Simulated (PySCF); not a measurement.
Computed IR spectrum (relative IR intensity) of a molecule C2H5FO2Si. Coordinates come from a B3LYP-D3(BJ)/def2-SVP optimisation. The values are those of a single conformer. Calculation: PySCF with B3LYP-D3(BJ)/def2-SVP. Frequencies are harmonic and unscaled.

Lines under 2 % of the strongest are left out, and lines within 2 cm⁻¹ are merged.

```json
[
 {"ν (cm⁻¹)": "256", "relative intensity": "2.4"},
 {"ν (cm⁻¹)": "331", "relative intensity": "8.1"},
 {"ν (cm⁻¹)": "646", "relative intensity": "2.7"},
 {"ν (cm⁻¹)": "718", "relative intensity": "3.1"},
 {"ν (cm⁻¹)": "751", "relative intensity": "5.1"},
 {"ν (cm⁻¹)": "776", "relative intensity": "19"},
 {"ν (cm⁻¹)": "789", "relative intensity": "28"},
 {"ν (cm⁻¹)": "857", "relative intensity": "4.3"},
 {"ν (cm⁻¹)": "894", "relative intensity": "54"},
 {"ν (cm⁻¹)": "956", "relative intensity": "55"},
 {"ν (cm⁻¹)": "1245", "relative intensity": "100"},
 {"ν (cm⁻¹)": "1278", "relative intensity": "13"},
 {"ν (cm⁻¹)": "1820", "relative intensity": "66"},
 {"ν (cm⁻¹)": "2296", "relative intensity": "27"},
 {"ν (cm⁻¹)": "3039", "relative intensity": "17"}
]
```

Problem. Pick the molecule that these values belong to.
A) O[Si@@]1(F)CCO1
B) C[Si@H](F)OC=O
C) O=C[C@@H](F)[SiH2]O
D) C[Si]1(F)OCO1

Solution. B, C[Si@H](F)OC=O
